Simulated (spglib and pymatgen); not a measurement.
Space group P6₃/mmc (No. 194); a = b = 6.1739 Å, c = 4.5875 Å, α = β = 90.00°, γ = 120.00°

```json
[
 {"atom": "Er", "site": "2d", "symmetry": "-6m2", "x": "0.6667", "y": "0.3333", "z": "0.2500"},
 {"atom": "Al", "site": "6h", "symmetry": "mm2", "x": "0.1478", "y": "0.2956", "z": "0.2500"}
]
```

Q: Do the factor-group analysis of the Γ-point phonons.

A: Point group 6/mmm, 8 atoms in the primitive cell, 24 modes. Γ = A1g + A2g + 2B1g + E1g + 3E2g + 2A2u + B1u + B2u + 3E1u + E2u. Acoustic: A2u + E1u. IR active: A2u + 2E1u. Raman active: A1g + E1g + 3E2g. Silent: A2g + 2B1g + B1u + B2u + E2u. (Labels as in phonopy's character tables, standard setting.)

The structure is the DFT-relaxed one (GGA, GGA+U or r2SCAN) of Materials Project entry mp-1184171. By spglib and pymatgen, symprec 0.01 Å.
